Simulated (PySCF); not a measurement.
BHN, SMILES [B]=N (connectivity only; charge and spin as stated), charge +1, multiplicity 1. Geometry: r2SCAN-D4/def2-TZVPD. The spin state was assumed, not searched. The isomer is the one that the SMILES or the coordinates give; other isomers of the formula were not compared.

TDA-LC-ωPBE/def2-TZVPD in PySCF 2.14.0 puts the lowest singlet excitations at 1.13, 1.13, 7.47, 7.68, 7.68, 8.05 eV and the lowest triplet (TDA) at 0.28 eV.

### Question
What are the lowest singlet roots from PySCF 2.14.0 with EOM-CCSD/aug-cc-pVDZ? (The exact figures need the calculation; the answer reports its results.)

### Answer
0.40, 0.40, 7.63, 7.88, 8.01, 8.01 eV; triplets -0.07, -0.07, 5.85 eV. S1 differs by -0.73 eV (second minus first; roots are paired by order, and the bases may differ).
